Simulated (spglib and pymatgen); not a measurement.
Space group P-62m (No. 189); a = 7.140 Å, b = 7.140 Å, c = 4.053 Å, α = 90.00°, β = 90.00°, γ = 120.00°

```tsv
atom	site	symmetry	x	y	z
Tb	3g	m2m	0.4172	0.4172	0.5000
Al	3f	m2m	0.0000	0.2344	0.0000
Pd	2c	-6..	0.3333	0.6667	0.0000
Pd	1b	-62m	0.0000	0.0000	0.5000
```

### Question
Decompose the zone-centre vibrations into irreducible representations and say which are IR or Raman active.

### Answer
Point group -6m2, 9 atoms in the primitive cell, 27 modes. Γ = 2A1' + 2A2' + 7E' + A1'' + 4A2'' + 2E''. Acoustic: E' + A2''. IR active: 6E' + 3A2''. Raman active: 2A1' + 6E' + 2E''. Silent: 2A2' + A1''. (Labels as in phonopy's character tables, standard setting.)

Structure: Materials Project mp-3197, relaxed with DFT. By spglib and pymatgen, symprec 0.01 Å.
